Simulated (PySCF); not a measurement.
Isomers of C2H3NO. All species are isolated molecules in the gas phase. One relaxed conformer stands for each flexible species; it need not be the lowest. Strings in code marks are SMILES.

Computed with M06-2X/def2-TZVP // B3LYP-D3(BJ)/def2-TZVP in PySCF. Excitations are Tamm–Dancoff values on a coarser integration grid. The basis has no diffuse functions, so Rydberg states are missing or too high.

```csv
species,T1 excitation (TDA) (eV),HOMO–LUMO gap (eV),S1 oscillator strength
`[H]/N=C1\CO1`,5.66,10.87,0.001
`N=C=CO`,2.94,7.55,0.001
`NC#CO`,5.72,8.79,0.005
`NC=C=O`,3.08,7.98,0.000
```
